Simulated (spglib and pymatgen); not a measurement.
## TiZn16 in Cmcm

Space group Cmcm (No. 63); a = 7.624 Å, b = 11.251 Å, c = 11.497 Å, α = β = γ = 90.00°

| atom | site | symmetry | x | y | z |
|---|---|---|---|---|---|
| Ti | 4c | m2m | 0.0000 | 0.0472 | 0.2500 |
| Zn | 16h | 1 | 0.1680 | 0.1861 | 0.0698 |
| Zn | 16h | 1 | 0.2074 | 0.4477 | 0.1339 |
| Zn | 8g | ..m | 0.3350 | 0.1435 | 0.2500 |
| Zn | 8f | m.. | 0.0000 | 0.1764 | 0.6400 |
| Zn | 8f | m.. | 0.0000 | 0.6196 | 0.0309 |
| Zn | 4c | m2m | 0.0000 | 0.2910 | 0.2500 |
| Zn | 4a | 2/m.. | 0.0000 | 0.0000 | 0.0000 |

**Question.** Decompose the zone-centre vibrations into irreducible representations and say which are IR or Raman active.

**Answer.** Point group mmm, 34 atoms in the primitive cell, 102 modes. Γ = 14Ag + 12B1g + 9B2g + 13B3g + 10Au + 15B1u + 16B2u + 13B3u. Acoustic: B1u + B2u + B3u. IR active: 14B1u + 15B2u + 12B3u. Raman active: 14Ag + 12B1g + 9B2g + 13B3g. Silent: 10Au. (Labels as in phonopy's character tables, standard setting.)

The structure is the DFT-relaxed one (GGA, GGA+U or r2SCAN) of Materials Project entry mp-2327. Worked out with spglib and pymatgen to 0.01 Å.
